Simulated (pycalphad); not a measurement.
Computed with pycalphad from the COST 507 light-alloy database (1999), at 1 atm. The database dates from 1999; later assessments differ in places, in temperatures and in the compounds included. Amounts are mole fractions of atoms. Diffusion is slow at the low end, where real alloys seldom reach equilibrium.

Question: Give the equilibrium state of Ti-0.5Mn (at.%) at 677 °C.

Answer: 
```
T = 950.00 K, P = 101325 Pa, N = 1 mol of atoms
G = -41700 J/mol, H = 19155 J/mol, S = 64.06 J/(mol K)  (SER reference)
chemical potentials (J/mol): Ti -41589, Mn -63741
phase             fraction      x(Ti)      x(Mn)
HCP_A3              0.9959     0.9954     0.0046
BCC_A2              0.0041     0.8979     0.1021
```

Question: Give the equilibrium state of Ti-0.5Mn (at.%) at 377 °C.

Answer: 
```
T = 650.00 K, P = 101325 Pa, N = 1 mol of atoms
G = -24182 J/mol, H = 9699 J/mol, S = 52.12 J/(mol K)  (SER reference)
chemical potentials (J/mol): Ti -24105, Mn -39407
phase             fraction      x(Ti)      x(Mn)
HCP_A3              0.9918     0.9991   0.000911
ALPHA_TIMN          0.0082     0.5000     0.5000
```

Database names, with the compositions (at.%) that they take in these runs: ALPHA_TIMN: Ti 50 Mn 50. BCC_A2 is bcc; HCP_A3 is hcp.
